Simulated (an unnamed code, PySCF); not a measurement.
The pair A = PH3 (SMILES P) (first 4 atoms), B = CH2O2 (SMILES O=CO); geometry from B3LYP-D3(BJ)/def2-TZVP.
(charge 0, multiplicity 1):
```xyz
9

P     -0.2457    -0.0986     0.3634
H      0.6291    -1.2041     0.4904
H     -1.4116    -0.8693     0.5884
H     -0.3304    -0.2001    -1.0504
O     -0.1992    -0.7393     3.5312
C      0.0023     0.3870     3.8891
O      0.1268     0.7761     5.1675
H      0.1116     1.2472     3.2184
H      0.0244    -0.0107     5.7289
```

Correlated levels freeze the cores. Rows in 6-31G* carry no dispersion term and start afresh at each structure (6-31G* with six Cartesian d functions).

Programs: unnamed code (Gaussian orbitals); PySCF for 6-31G* rows. Values without a source in brackets are computed.

Total energies (hartree), monomers frozen at their geometry in the pair:

```tsv
structure	B3LYP/6-31G*	MP2/aug-cc-pV(D+d)Z	CCSD(T)/aug-cc-pV(D+d)Z
AB	-532.8984765	-531.9496664	-532.0137717
A in the pair's basis	-343.1403590	-342.6202877	-342.6550168
B in the pair's basis	-189.7569888	-189.3264555	-189.3559701
A	-343.1401922	-342.6196085	-342.6543037
B	-189.7552654	-189.3258711	-189.3553499
```

Work out the interaction energy without and with the counterpoise correction, and the superposition error, for each level.


E(AB) − E(A) − E(B), times 627.509 kcal/mol, with the monomers in their own basis and then in the pair's basis:
- B3LYP/6-31G*: -1.89 uncorrected, -0.71 corrected; the monomers gain 1.19 kcal/mol from borrowed functions
- MP2/aug-cc-pV(D+d)Z: -2.63 uncorrected, -1.83 corrected; the monomers gain 0.79 kcal/mol from borrowed functions
- CCSD(T)/aug-cc-pV(D+d)Z: -2.58 uncorrected, -1.75 corrected; the monomers gain 0.84 kcal/mol from borrowed functions

The unnamed code is a program for electronic structure.
